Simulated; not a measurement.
# A defect in a wire: armchair germanene nanoribbon (N = 4, F edges), Ga in place of one Ge, part 2 of 4

What does the defect do to the conductance?

DFT PBE, plane waves, PAW; relaxation of a wire's period (the session's first sound run).

So far. Step 2 (The relaxed wire): The cell's length comes to 7.109 Å with spin left out.

**3. Bands of the perfect wire**

This step: DFT PBE, plane waves, PAW; channels and complex bands of a perfect wire.

At the relaxed period the Bloch states of the perfect wire are found at each energy: those that move forward count the open channels, and those that decay describe how a disturbance dies away inside the wire itself. An energy step of 0.035 eV is under the 0.039 eV that the program asks for its thermal average at 300 K.

The input, input.yaml:

```yaml
crystal:
  lattice:
    - [16.197, 0.0, 0.0]
    - [0.0, 7.67, 0.0]
    - [0.0, 0.0, 7.1087934416]
  atoms:
    - { symbol: Ge, position: [0.320634885, 0.580276652, 0.014152901] }
    - { symbol: Ge, position: [0.562154011, 0.541929256, 0.000556245] }
    - { symbol: Ge, position: [0.320634885, 0.419723348, 0.319180432] }
    - { symbol: Ge, position: [0.562154011, 0.458070744, 0.332777088] }
    - { symbol: F, position: [0.771757472, 0.560204363, 0.383161811] }
    - { symbol: F, position: [0.228254245, 0.439795637, 0.450171522] }
    - { symbol: Ge, position: [0.437857706, 0.541929256, 0.500556245] }
    - { symbol: Ge, position: [0.679376832, 0.580276652, 0.514152901] }
    - { symbol: Ge, position: [0.437857706, 0.458070744, 0.832777088] }
    - { symbol: Ge, position: [0.679376832, 0.419723348, 0.819180432] }
    - { symbol: F, position: [0.228254245, 0.560204363, 0.883161811] }
    - { symbol: F, position: [0.771757472, 0.439795637, 0.950171522] }
kpoints:
  mp_grid: { grid: [1, 1, 12] }
scf:
  occupations: { method: fermi_dirac, width: 0.05 }
hamiltonian:
  xc: pbe
output:
  transmission:
    e_range: [-1.26, 1.26]
    de: 0.035
    kmesh: [1, 1]
    reduced_basis: true
    leads: [[0, 0]]
basis:
  ecutwfc: "350 eV"
```

Launch:

```sh
dft run input.yaml --threads 4 --pin off --max-ram 16384MiB --backend cpu --events-out ev --progress --plain --runs-dir out
```

Numbers of over 12 decimals in the logs are rounded to 6 here.

Log:

```text
Warning: basis.ecutwfc = 350 eV is below the records' recommended 420 eV, and the density's cutoff is lower with it unless basis.ecutrho_ratio is high enough to keep the records' density cutoff: compare with a run at a higher cutoff
[...]
Crystal: 12 atoms, lattice volume = 883.132 Å³
Basis set: ecut = 350 eV, 13083 PW (Γ)
Bands: 84, of which v1, the nominal top of the filled ones, is band 70 counted from 1 (69 counted from 0)
Symmetry: 4 space group operations
[...]
k-points: 7 of 12
[...]
SCF iter   1: F=—  HF=-37588.584466 eV  |F-HF|=—  |Δ(HF+E_count)|=         —  Δρ=3.27e-3  dr2=1.12e-1  ethr=1.77e-3  ⟨swp⟩=6.1  Hψ=2180  notcnv=0  defer=10
[...]
SCF iter   8: F=-37588.575716 eV  HF=-37588.575716 eV  |F-HF|=2.91e-8  |Δ(HF+E_count)|=   7.64e-7  Δρ=1.83e-6  dr2=2.31e-8  ethr=7.14e-11  ⟨swp⟩=10.9  Hψ=1898  notcnv=0
SCF 1 converged in 8 iterations: F = -37588.575716 eV  dr2 = 2.31e-8
[...]
transmission: 8 of 48 steps passed
transmission: 16 of 48 steps passed
[...]
transmission: 48 of 48 steps passed
Second SCF, for the conductance: iteration 1, dr2 7.073e-8 eV
Second SCF, for the conductance: iteration 2, dr2 3.292e-8 eV
Second SCF, for the conductance: iteration 3, dr2 8.154e-9 eV
transmission: 8 of 48 steps passed
transmission: 16 of 48 steps passed
[...]
transmission: 48 of 48 steps passed
SCF converged after 8 iterations
Free energy (F): -37588.575716 eV
[...]
Internal energy: -37588.575638 eV  (E = F + TS)
E sigma→0 (E₀):  -37588.575677 eV
Entropy (-TS):   -0.000077 eV (-0.006 meV/atom)
Fermi energy:    -2.191982 eV
[...]
--- Band table (eV; the first three rows and the last of 7) ---
  k-point 0: bands = [... 66 lower, -3.1876, -3.0027, -2.8237, -2.6663, -1.7720, -1.6988, -0.7554, -0.6770, ... 10 higher]
  k-point 1: bands = [... 66 lower, -3.1794, -3.1376, -2.9109, -2.6405, -1.6889, -1.6718, -0.6936, -0.6845, ... 10 higher]
  k-point 2: bands = [... 66 lower, -3.3919, -3.1625, -3.1039, -2.6837, -1.6235, -1.4395, -0.7439, -0.5394, ... 10 higher]
  k-point 6: bands = [... 66 lower, -3.5496, -3.5496, -3.3200, -3.3200, -1.1275, -1.1275, -0.4912, -0.4912, ... 10 higher]
--- Transmission ---
  basis      : 907 plane waves across, 8 finite elements along
  points     : 1, standing for a mesh of 1 x 1
  filling    : by a second SCF (3 iterations) under fermi_dirac of width 0.025852 eV on a mesh of 1 x 1 x 21, whose Fermi level is -2.193648 eV
  energies   : 73 from -1.260000 to 1.260000 eV about the Fermi level, 0.035000 eV apart; the leads are filled to 0.000000 eV, and channels, transmission and decay are at 0.000000 eV
  crystal 0  : Ge8F4, at the sites [0, 0], period 7.1088 Å: whole cells are its period
    offset         : up to 0.0000 Å between an atom of the period and one for which it stands
    filled         : 1.9 meV over the level at which it is neutral
    channels       : 0.000000e0 a spin
    conductance    : 8.7036e6 S/m² at 300 K; may be off by some 0.7 % by where its bands' edges are placed, 2.0 % from the distance to neutral
    slowest decay  : 0.1134 /Å at (0.0000, 0.0000)
```

The job ended after 6.4 min (4 threads of Arm Neoverse V1, shared host; peak memory 2 GiB; 22 min of CPU time).

Reading the cycles: dr2 is the Hartree energy of the density residual (eV), the measure of convergence; HF is the Harris–Foulkes estimate of the energy, which meets the free energy F at convergence.

This step gave:

| Item | Value |
| --- | --- |
| channels at the energy nearest the Fermi level, one spin | 0 |
| conductance of the lead as this run defines it | 1.40e-7 G₀ |
| slowest decay in the lead at the energy nearest the Fermi level | 0.1134 Å⁻¹ |
| band gap | 0.8685 eV |

Table of open channels of the lead, one spin by energy, zero at the Fermi level:

| energy (eV) | open channels of the lead, one spin |
| --- | --- |
| -1.26 | 2 |
| -1.19 | 2 |
| -1.08 | 4 |
| -1.01 | 4 |
| -0.91 | 3 |
| -0.84 | 3 |
| -0.73 | 2 |
| -0.67 | 2 |
| -0.56 | 1 |
| -0.49 | 1 |
| -0.39 | 0 |
| -0.32 | 0 |
| -0.21 | 0 |
| -0.14 | 0 |
| -0.04 | 0 |
| 0.00 | 0 |
| 0.04 | 0 |
| 0.14 | 0 |
| 0.21 | 0 |
| 0.32 | 0 |
| 0.39 | 0 |
| 0.49 | 1 |
| 0.56 | 2 |
| 0.67 | 2 |
| 0.73 | 2 |
| 0.84 | 2 |
| 0.91 | 2 |
| 1.01 | 2 |
| 1.08 | 2 |
| 1.19 | 2 |
| 1.26 | 0 |

The slowest values at each energy, most degenerate partners merged, listed up to 1.5 1/Å. Im kz of the slowest decaying states against energy, zero at the Fermi level:

| energy (eV) | decay 1 (Å⁻¹) | decay 2 (Å⁻¹) | decay 3 (Å⁻¹) | decay 4 (Å⁻¹) |
| --- | --- | --- | --- | --- |
| -1.190 | 0.0362 | 0.266 | 0.630 | 0.699 |
| -1.015 | 0.102 | 0.622 | 0.693 | 0.986 |
| -0.805 | 0.0153 | 0.165 | 0.609 | 0.685 |
| -0.595 | 0.0444 | 0.0611 | 0.213 | 0.595 |
| -0.385 | 0.0723 | 0.101 | 0.236 | 0.579 |
| -0.210 | 0.115 | 0.121 | 0.246 | 0.563 |
| 0.000 | 0.113 | 0.141 | 0.253 | 0.543 |
| 0.210 | 0.0918 | 0.139 | 0.253 | 0.521 |
| 0.385 | 0.0412 | 0.113 | 0.249 | 0.501 |
| 0.595 | 0.123 | 0.238 | 0.475 | 0.580 |
| 0.805 | 0.139 | 0.220 | 0.446 | 0.552 |
| 1.015 | 0.132 | 0.193 | 0.415 | 0.519 |
| 1.190 | 0.112 | 0.182 | 0.385 | 0.485 |

By hand: a barrier of this wire, of length L, would pass T ∝ exp(−2κL) at this energy; with κ = 0.113 Å⁻¹ one decade takes ln 10 / (2κ) = 10.2 Å.

At the computed energy nearest the Fermi level there are 0 channels a spin, and the thermal average gives 1.4e-7 G₀; the gap is 0.87 eV.

(Part 2 of 4 ends here.)

[Logs are printed without paths, hosts, clocks, repeated set-up lines and the standing remarks that a program may print on its own settings, such as how far it seeks lower states.]

[Hosts, paths, dates, database ids (printed as entryN), source tags and the programs' standing remarks are cut or masked in the printed files.]
